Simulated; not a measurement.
Input:

Input for the program:
```yaml
crystal:
  periodic: [false, false, false]
  atoms:
    - {symbol: O, position_ang: [0.01603152, 1.62924126, -0.16049209]}
    - {symbol: C, position_ang: [-0.01929420, 0.30885446, 0.34869701]}
    - {symbol: H, position_ang: [0.87611910, 2.01607583, 0.03393632]}
    - {symbol: H, position_ang: [-0.00460270, 0.34581131, 1.45235288]}
    - {symbol: C, position_ang: [-1.33267618, -0.31389279, -0.11040784]}
    - {symbol: C, position_ang: [1.18093465, -0.50532146, -0.13444729]}
    - {symbol: H, position_ang: [-1.35217796, -0.36663799, -1.19571363]}
    - {symbol: H, position_ang: [1.19298946, -0.53561969, -1.22172830]}
    - {symbol: H, position_ang: [-2.16407004, 0.30269210, 0.21913770]}
    - {symbol: H, position_ang: [2.11281956, -0.06010426, 0.21208959]}
    - {symbol: H, position_ang: [-1.44155497, -1.31303161, 0.30147024]}
    - {symbol: H, position_ang: [1.12244068, -1.52156886, 0.24538515]}
basis:
  gaussian:
    orbitals: def2-TZVP
hamiltonian:
  xc: b3lyp
  dispersion: d3bj
relax: {f_tol: 0.002, max_steps: 150}
```

Q: What final total energy does it print?

A: -194.45491 Eh (B3LYP-D3(BJ)/def2-TZVP). The basis has 172 functions. The run takes very roughly 40 core-seconds.
